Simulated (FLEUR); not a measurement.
# How the k mesh moves the magnetism of 1 ML Co on W(110), 1 substrate layers

Two starts of 1 ML Co on W(110), 1 substrate layers are run at each rung of the k mesh. Which rung is enough?

Method: PBEsol; all-electron FLAPW film, Dirac cores, scalar-relativistic bands, in FLEUR MaX-R8.1.

### Step 1. The structure

The cell holds 2 atoms: 1 W and 1 Co. Its edges and angles: a = 2.741 Å, b = 2.741 Å, c = 16.089 Å, α = 90.0°, β = 90.0°, γ = 109.5°. Pseudomorphic film on a typed substrate lattice, hard-sphere layer spacings, unrelaxed. Vacuum lies along c.

### Step 2. Rung 1 (mesh 4×4×1), start ferro +

The ladder starts at a coarse mesh; cost grows with the number of points.

inpgen writes inp.xml from crystal.txt; cutoffs, mixing, functional, smearing and local orbitals are then set in the file. The k list default-1 (kpts.xml, not shown) is a Γ-centred 4×4×1 mesh; where the ranks do not divide the number of points, some are split in two of half the weight.

inp.xml

```
<?xml version="1.0" encoding="UTF-8" standalone="no"?>
<fleurInput fleurInputVersion="0.39">
   <comment>
      CoW
   </comment>
   <calculationSetup>
      <cutoffs Kmax="3.6" Gmax="10.8" GmaxXC="10.8" numbands="0"/>
      <scfLoop itmax="120" minDistance="0.00002" maxIterBroyd="15" imix="Anderson" alpha="0.03" precondParam="0.0" spinf="2.0" sdNocoIR="T"/>
      <coreElectrons ctail="T" frcor="F" kcrel="1" coretail_lmax="0"/>
      <xcFunctional name="PBEs" relativisticCorrections="F"/>
      <magnetism jspins="2"/>
      <soc l_soc="F" theta="0.0" phi="0.0" spav="F"/>
      <expertModes spex="0" secvar="F"/>
      <geometryOptimization l_f="F" forcealpha="1.0" forcemix="BFGS" epsdisp="0.00001" epsforce="0.00001"/>
      <ldaU l_linMix="F" mixParam="0.05" spinf="1.0"/>
   </calculationSetup>
   <cell>
      <bzIntegration valenceElectrons="31.0" mode="hist" fermiSmearingEnergy="0.00183747">
         <kPointListSelection listName="default-1"/>
         <xi:include xmlns:xi="http://www.w3.org/2001/XInclude" href="kpts.xml"> </xi:include>
      </bzIntegration>
      <xi:include xmlns:xi="http://www.w3.org/2001/XInclude" href="sym.xml"> </xi:include>
      <filmLattice scale="1.0" dVac="9.45" dTilda="11.95">
         <bravaisMatrixFilm>
            <row-1>    2.9901986846301867    -4.2287799887506399</row-1>
            <row-2>    2.9901986846301867     4.2287799887506399</row-2>
         </bravaisMatrixFilm>
         <vacuumEnergyParameters vacuum="1" spinUp="-.25" spinDown="-.25"/>
         <vacuumEnergyParameters vacuum="2" spinUp="-.25" spinDown="-.25"/>
      </filmLattice>
   </cell>
   <atomSpecies>
      <species name="Tungsten (W)" element="W" atomicNumber="74">
         <mtSphere radius="2.35" gridPoints="777" logIncrement="0.017"/>
         <atomicCutoffs lmax="8" lnonsphr="6"/>
         <electronConfig flipSpins="F">
            <coreConfig>(1s1/2) (2s1/2) (2p1/2) (2p3/2) (3s1/2) (3p1/2) (3p3/2) (4s1/2) (3d3/2) (3d5/2) (4p1/2) (4p3/2) (4d3/2) (4d5/2) (4f5/2) (4f7/2)</coreConfig>
            <valenceConfig>(5s1/2) (5p1/2) (5p3/2) (6s1/2) (5d3/2) (5d5/2)</valenceConfig>
            <stateOccupation state="(5d3/2)" spinUp="0.800000" spinDown="0.800000"/>
            <stateOccupation state="(5d5/2)" spinUp="1.200000" spinDown="1.200000"/>
         </electronConfig>
         <energyParameters s="6" p="6" d="5" f="5"/>
         <lo type="SCLO" l="0" n="5" eDeriv="0"/>
         <lo type="SCLO" l="1" n="5" eDeriv="0"/>
      </species>
      <species name="Cobalt (Co2.000" element="Co" atomicNumber="27">
         <mtSphere radius="2.35" gridPoints="777" logIncrement="0.016"/>
         <atomicCutoffs lmax="8" lnonsphr="6"/>
         <electronConfig flipSpins="F">
            <coreConfig>(1s1/2) (2s1/2) (2p1/2) (2p3/2)</coreConfig>
            <valenceConfig>(3s1/2) (3p1/2) (3p3/2) (4s1/2) (3d3/2) (3d5/2)</valenceConfig>
            <stateOccupation state="(3d3/2)" spinUp="1.5" spinDown="1.3"/>
            <stateOccupation state="(3d5/2)" spinUp="3.0" spinDown="1.2"/>
         </electronConfig>
         <energyParameters s="4" p="4" d="3" f="4"/>
         <lo type="SCLO" l="0" n="3" eDeriv="0"/>
         <lo type="SCLO" l="1" n="3" eDeriv="0"/>
      </species>
   </atomSpecies>
   <atomGroups>
      <atomGroup species="Tungsten (W)">
         <filmPos label="                   1">.0000000000 .0000000000 -1.9734669799</filmPos>
         <force calculate="T" relaxXYZ="TTT"/>
      </atomGroup>
      <atomGroup species="Cobalt (Co2.000">
         <filmPos label="                   2">1.000/2.000 1.000/2.000 1.9734669799</filmPos>
         <force calculate="T" relaxXYZ="TTT"/>
      </atomGroup>
   </atomGroups>
   <output dos="F" band="F" slice="F">
      <bandDOS minEnergy="-.5*Htr" maxEnergy="0.5*Htr" sigma="0.015" storeEVData="T"/>
      <plotting iplot="0" polar="F">
         <plot TwoD="T" vec1="  1.0  0.0  0.0" vec2="  0.0  1.0  0.0" vec3="  0.0  0.0  1.0" zero="  0.0  0.0 -0.5" file="plot"/>
      </plotting>
      <moessbauerParams electricFieldGradient="F" isomerShift="F" coreHyperfine="F" valenceHyperfine="F"/>
   </output>
</fleurInput>
```

crystal.txt

```
CoW
&input film=T cartesian=F /
1.58234500000  -2.23777400000  0.00000000000
1.58234500000  2.23777400000  0.00000000000
0.00000000000  0.00000000000  1.00000000000
1.8897261246
1.0 1.0 1.0

2
74 0.00000000000  0.00000000000  -1.97346697988
27 0.50000000000  0.50000000000  1.97346697988 : 2.000

&kpt div1=4 div2=4 div3=1 gamma=T /
```

Command:

```bash
> OMP_NUM_THREADS=1 inpgen -f crystal.txt > inpgen.log  # inp.xml is then edited as shown
> OMP_NUM_THREADS=4 fleur_MPI > fleur.log
```

What it wrote:

```text
Welcome to FLEUR        (www.flapw.de)
      MaX-Release 8.1          (www.max-centre.eu)

 ========== k-point set info ==========
 Selected k-point list: default-1
 k-point list type: mesh
 4 x 4 x 1
 Number of k points: 7

 ------------Calculation Setup---------------------------
 Number of MPI-tasks      :            1
 Number of PE/node        :            1
 Number of OMP-threads    :            4
 Most efficient MPI parallelization for:
           1           7
 Additional eigenvalue parallelization possible
 Number of basis functions:          257
 Approximate size of matrices (H+S) per k-point:         0.002 GB
 --------------------------------------------------------
 [... lines of the core solver left out ...]
 Iteration:     1   Distance:      13.18440984 me/bohr^3
 [... lines of the core solver left out ...]
 Iteration:     2   Distance:      15.66951219 me/bohr^3
 [... lines of the core solver left out ...]
[... rest left out ...]

--- out.xml (last complete iteration) ---
<iteration numberForCurrentRun="   38" overallNumber="   38">
         [... left out ...]
         <bandgap value="0.0487731635" units="eV"/>
         <sumValenceSingleParticleEnergies value="-39.7450100639" units="Htr"/>
         <FermiEnergy value="-0.1587625330" units="Htr"/>
         <valenceDensity>
            <mtCharges spin="1">
               <mtCharge atomType="1" total="5.6410376" s="1.1671270" p="3.0392933" d="1.4204401" f="0.0116341"/>
               <mtCharge atomType="2" total="8.7702297" s="1.1965748" p="3.1307305" d="4.4348967" f="0.0063368"/>
            </mtCharges>
            <mtCharges spin="2">
               <mtCharge atomType="1" total="5.6788484" s="1.1674017" p="3.0423011" d="1.4549434" f="0.0119260"/>
               <mtCharge atomType="2" total="7.0914065" s="1.1942092" p="3.1367466" d="2.7518160" f="0.0069665"/>
            </mtCharges>
            <spinDependentCharge spin="1" total="16.2984237" interstitial="1.7345062" mtSpheres="14.4112673" vacuum1="0.0459716" vacuum2="0.1066785"/>
            <spinDependentCharge spin="2" total="14.7015765" interstitial="1.7928816" mtSpheres="12.7702549" vacuum1="0.0428586" vacuum2="0.0955814"/>
            <totalCharge value="31.0000002363"/>
         </valenceDensity>
         [... left out ...]
         <magneticMomentsInMTSpheres units="muBohr">
            <globalMagMoment atomType="1" vec="0.00000   0.00000  -0.03779"/>
            <localMagMoment atomType="1" vec="0.00000   0.00000  -0.03779"/>
            <globalMagMoment atomType="2" vec="0.00000   0.00000   1.67883"/>
            <localMagMoment atomType="2" vec="0.00000   0.00000   1.67883"/>
         </magneticMomentsInMTSpheres>
         [... left out ...]
         <totalEnergy value="   -17553.5412569901" units="Htr">
            <sumOfEigenvalues value="   -10750.8032923398">
               <coreElectrons value="-10711.0582822759"/>
               <valenceElectrons value="-39.7450100639"/>
            </sumOfEigenvalues>
            <densityCoulombPotentialIntegral value="-29873.7835984534"/>
            <densityEffectivePotentialIntegral value="-30372.3602795711"/>
            <chargeDenXCDenIntegral value="-378.8644024780"/>
            <FockExchangeEnergyValence value="0.0000000000"/>
            <FockExchangeEnergyCore value="0.0000000000"/>
         [... left out ...]
            <tkbTimesEntropy value="0.0010051986"/>
            <freeEnergy value="-17553.5422621888"/>
            <extrapolationTo0K value="-17553.5417595894"/>
         </totalEnergy>
         <densityConvergence units="me/bohr^3">
            <chargeDensity spin="1" distance="0.0000048056"/>
            <chargeDensity spin="2" distance="0.0000118757"/>
            <overallChargeDensity distance="0.0000114730"/>
            <spinDensity distance="0.0000140222"/>
         </densityConvergence>
      </iteration>
```

Elapsed: 43 s, on 1 MPI rank of Arm Neoverse V1, shared host; peak memory 0.12 GiB.

Read from the output:

```yaml
free_energy: -477656.2185 eV
program_s_band_gap_on_this_mesh_in_a_metal_only_a_level_spacing: 0.04877 eV
magnetization: 1.597 μB
final_state: ferromagnetic
largest_moment: 1.679 μB
```

After 38 cycles the largest moment stands at 1.68 μB.

### Step 3. Rung 1 (mesh 2×4×1), start antiferro q=(1/2,1/2,0) +-

The second start gives the energy difference between the two end states, the quantity that is followed up the ladder. Its q is in fractions of the primitive cell's reciprocal vectors.

The k list default-1 (kpts.xml, not shown) is a Γ-centred 2×4×1 mesh.

inp.xml, as its differences from that of step 2:

```diff
@@ -17,3 +17,3 @@
    <cell>
-      <bzIntegration valenceElectrons="31.0" mode="hist" fermiSmearingEnergy="0.00183747">
+      <bzIntegration valenceElectrons="62.0" mode="hist" fermiSmearingEnergy="0.00183747">
          <kPointListSelection listName="default-1"/>
@@ -24,4 +24,4 @@
          <bravaisMatrixFilm>
-            <row-1>    2.9901986846301867    -4.2287799887506399</row-1>
-            <row-2>    2.9901986846301867     4.2287799887506399</row-2>
+            <row-1>    5.9803973692603734    -8.4575599775012797</row-1>
+            <row-2>    5.9803973692603734     0.0000000000000000</row-2>
          </bravaisMatrixFilm>
@@ -58,2 +58,15 @@
       </species>
+      <species name="Cobalt (Co-2.000" element="Co" atomicNumber="27">
+         <mtSphere radius="2.35" gridPoints="777" logIncrement="0.016"/>
+         <atomicCutoffs lmax="8" lnonsphr="6"/>
+         <electronConfig flipSpins="F">
+            <coreConfig>(1s1/2) (2s1/2) (2p1/2) (2p3/2)</coreConfig>
+            <valenceConfig>(3s1/2) (3p1/2) (3p3/2) (4s1/2) (3d3/2) (3d5/2)</valenceConfig>
+            <stateOccupation state="(3d3/2)" spinUp="1.3" spinDown="1.5"/>
+            <stateOccupation state="(3d5/2)" spinUp="1.2" spinDown="3.0"/>
+         </electronConfig>
+         <energyParameters s="4" p="4" d="3" f="4"/>
+         <lo type="SCLO" l="0" n="3" eDeriv="0"/>
+         <lo type="SCLO" l="1" n="3" eDeriv="0"/>
+      </species>
    </atomSpecies>
@@ -64,4 +77,12 @@
       </atomGroup>
+      <atomGroup species="Tungsten (W)">
+         <filmPos label="                   2">1.000/2.000 .0000000000 -1.9734669799</filmPos>
+         <force calculate="T" relaxXYZ="TTT"/>
+      </atomGroup>
       <atomGroup species="Cobalt (Co2.000">
-         <filmPos label="                   2">1.000/2.000 1.000/2.000 1.9734669799</filmPos>
+         <filmPos label="                   3">.0000000000 1.000/2.000 1.9734669799</filmPos>
+         <force calculate="T" relaxXYZ="TTT"/>
+      </atomGroup>
+      <atomGroup species="Cobalt (Co-2.000">
+         <filmPos label="                   4">1.000/2.000 1.000/2.000 1.9734669799</filmPos>
          <force calculate="T" relaxXYZ="TTT"/>
```

crystal.txt

```
CoW
&input film=T cartesian=F /
3.16469000000  -4.47554800000  0.00000000000
3.16469000000  0.00000000000  0.00000000000
0.00000000000  0.00000000000  1.00000000000
1.8897261246
1.0 1.0 1.0

4
74 0.00000000000  0.00000000000  -1.97346697988
74 0.50000000000  0.00000000000  -1.97346697988
27 0.00000000000  0.50000000000  1.97346697988 : 2.000
27 0.50000000000  0.50000000000  1.97346697988 : -2.000

&kpt div1=2 div2=4 div3=1 gamma=T /
```

Command:

```bash
> OMP_NUM_THREADS=1 inpgen -f crystal.txt > inpgen.log  # inp.xml is then edited as shown
> OMP_NUM_THREADS=2 mpirun -n 2 fleur_MPI > fleur.log
```

What it wrote:

```text
[banner, memory and clock lines left out]
Welcome to FLEUR        (www.flapw.de)
      MaX-Release 8.1          (www.max-centre.eu)

 ========== k-point set info ==========
 Selected k-point list: default-1
 k-point list type: mesh
 2 x 4 x 1
 Number of k points: 6

 [... set-up left out ...]
 Iteration:     1   Distance:      13.13367495 me/bohr^3
 [... lines of the core solver left out ...]
[... rest left out ...]

--- out.xml (last complete iteration) ---
<iteration numberForCurrentRun="   52" overallNumber="   52">
         [... left out ...]
         <bandgap value="0.0965748842" units="eV"/>
         <sumValenceSingleParticleEnergies value="-79.3030821749" units="Htr"/>
         <FermiEnergy value="-0.1608309941" units="Htr"/>
         [... left out ...]
         <magneticMomentsInMTSpheres units="muBohr">
            <globalMagMoment atomType="1" vec="0.00000   0.00000  -0.07762"/>
            <globalMagMoment atomType="2" vec="0.00000   0.00000   0.07762"/>
            <globalMagMoment atomType="3" vec="0.00000   0.00000   1.36777"/>
            <globalMagMoment atomType="4" vec="0.00000   0.00000  -1.36777"/>
         </magneticMomentsInMTSpheres>
         [... left out ...]
         <totalEnergy value="   -35107.0750412874" units="Htr">
            <sumOfEigenvalues value="   -21501.5116327672">
               <coreElectrons value="-21422.2085505924"/>
               <valenceElectrons value="-79.3030821749"/>
            </sumOfEigenvalues>
         [... left out ...]
            <freeEnergy value="-35107.0771206570"/>
            <extrapolationTo0K value="-35107.0760809722"/>
         </totalEnergy>
         <densityConvergence units="me/bohr^3">
            <chargeDensity spin="1" distance="0.0000106060"/>
            <chargeDensity spin="2" distance="0.0000100251"/>
            <overallChargeDensity distance="0.0000160530"/>
            <spinDensity distance="0.0000129723"/>
         </densityConvergence>
      </iteration>
```

Elapsed: 2.2 min, on 2 MPI ranks; peak memory 0.44 GiB; 5.5 min of CPU time.

Spin moment in the muffin-tin sphere by atom:

```csv
atom,spin moment in the muffin-tin sphere (μB)
W1,-0.08
W2,0.08
Co3,1.37
Co4,-1.37
```

This step gave:

```yaml
free_energy: -955312.2355 eV
program_s_band_gap_on_this_mesh_in_a_metal_only_a_level_spacing: 0.09657 eV
magnetization: 0 μB
final_state: antiferromagnetic
```

This start lies +100.7 meV a seeded atom from the first; its largest moment is 1.37 μB.

### Step 4. Rung 2 (mesh 6×6×1), start ferro +

The k list default-1 (kpts.xml, not shown) is a Γ-centred 6×6×1 mesh.

inp.xml, as its differences from that of step 3:

```diff
@@ -17,3 +17,3 @@
    <cell>
-      <bzIntegration valenceElectrons="62.0" mode="hist" fermiSmearingEnergy="0.00183747">
+      <bzIntegration valenceElectrons="31.0" mode="hist" fermiSmearingEnergy="0.00183747">
          <kPointListSelection listName="default-1"/>
@@ -24,4 +24,4 @@
          <bravaisMatrixFilm>
-            <row-1>    5.9803973692603734    -8.4575599775012797</row-1>
-            <row-2>    5.9803973692603734     0.0000000000000000</row-2>
+            <row-1>    2.9901986846301867    -4.2287799887506399</row-1>
+            <row-2>    2.9901986846301867     4.2287799887506399</row-2>
          </bravaisMatrixFilm>
@@ -58,15 +58,2 @@
       </species>
-      <species name="Cobalt (Co-2.000" element="Co" atomicNumber="27">
-         <mtSphere radius="2.35" gridPoints="777" logIncrement="0.016"/>
-         <atomicCutoffs lmax="8" lnonsphr="6"/>
-         <electronConfig flipSpins="F">
-            <coreConfig>(1s1/2) (2s1/2) (2p1/2) (2p3/2)</coreConfig>
-            <valenceConfig>(3s1/2) (3p1/2) (3p3/2) (4s1/2) (3d3/2) (3d5/2)</valenceConfig>
-            <stateOccupation state="(3d3/2)" spinUp="1.3" spinDown="1.5"/>
-            <stateOccupation state="(3d5/2)" spinUp="1.2" spinDown="3.0"/>
-         </electronConfig>
-         <energyParameters s="4" p="4" d="3" f="4"/>
-         <lo type="SCLO" l="0" n="3" eDeriv="0"/>
-         <lo type="SCLO" l="1" n="3" eDeriv="0"/>
-      </species>
    </atomSpecies>
@@ -77,12 +64,4 @@
       </atomGroup>
-      <atomGroup species="Tungsten (W)">
-         <filmPos label="                   2">1.000/2.000 .0000000000 -1.9734669799</filmPos>
-         <force calculate="T" relaxXYZ="TTT"/>
-      </atomGroup>
       <atomGroup species="Cobalt (Co2.000">
-         <filmPos label="                   3">.0000000000 1.000/2.000 1.9734669799</filmPos>
-         <force calculate="T" relaxXYZ="TTT"/>
-      </atomGroup>
-      <atomGroup species="Cobalt (Co-2.000">
-         <filmPos label="                   4">1.000/2.000 1.000/2.000 1.9734669799</filmPos>
+         <filmPos label="                   2">1.000/2.000 1.000/2.000 1.9734669799</filmPos>
          <force calculate="T" relaxXYZ="TTT"/>
```

crystal.txt

```
CoW
&input film=T cartesian=F /
1.58234500000  -2.23777400000  0.00000000000
1.58234500000  2.23777400000  0.00000000000
0.00000000000  0.00000000000  1.00000000000
1.8897261246
1.0 1.0 1.0

2
74 0.00000000000  0.00000000000  -1.97346697988
27 0.50000000000  0.50000000000  1.97346697988 : 2.000

&kpt div1=6 div2=6 div3=1 gamma=T /
```

Command:

```bash
> OMP_NUM_THREADS=1 inpgen -f crystal.txt > inpgen.log  # inp.xml is then edited as shown
> OMP_NUM_THREADS=1 mpirun -n 4 fleur_MPI > fleur.log
```

What it wrote:

```text
[banner, memory and clock lines left out]
Welcome to FLEUR        (www.flapw.de)
      MaX-Release 8.1          (www.max-centre.eu)

 ========== k-point set info ==========
 Selected k-point list: default-1
 k-point list type: mesh
 0 x 0 x 0
 Number of k points: 16

 [... set-up left out ...]
 Iteration:     1   Distance:      12.82718281 me/bohr^3
 [... lines of the core solver left out ...]
 Iteration:     2   Distance:      17.42793294 me/bohr^3
 [... lines of the core solver left out ...]
[... rest left out ...]

--- out.xml (last complete iteration) ---
[...]
<sumOfEigenvalues value="   -10750.8477357387">
               <coreElectrons value="-10711.1326812316"/>
               <valenceElectrons value="-39.7150545072"/>
            </sumOfEigenvalues>
         [... left out ...]
            <freeEnergy value="-17553.5437326576"/>
            <extrapolationTo0K value="-17553.5432980646"/>
         </totalEnergy>
         <densityConvergence units="me/bohr^3">
            <chargeDensity spin="1" distance="0.0000083209"/>
            <chargeDensity spin="2" distance="0.0000152500"/>
            <overallChargeDensity distance="0.0000182401"/>
            <spinDensity distance="0.0000164590"/>
         </densityConvergence>
      </iteration>
```

Run time: 42 s. Hardware: 4 MPI ranks; peak memory 0.34 GiB; 2.8 min of CPU time.

Numbers from this step:

```
free energy                                                       : -477656.2585 eV
program's band gap on this mesh (in a metal only a level spacing) : 0.1206 eV
magnetization                                                     : 1.461 μB
final state                                                       : ferromagnetic, with opposed induced moments
largest moment                                                    : 1.600 μB
```

The largest moment moves by -0.08 μB from rung 1, at 2.3 times its CPU time.

(Continued in part 2 of 3.)

[Logs and program files are shortened in this print: banners, set-up blocks, solver, clock and traceback lines can be left out without a mark of their own.]

[Logs are printed without paths, hosts, clocks, repeated set-up lines and the standing remarks that a program may print on its own settings, such as how far it seeks lower states.]

[Hosts, paths, dates, database ids (printed as entryN), source tags and the programs' standing remarks are cut or masked in the printed files.]

[Where a cell is said to come from a database of computed structures, the database is the Materials Project.]
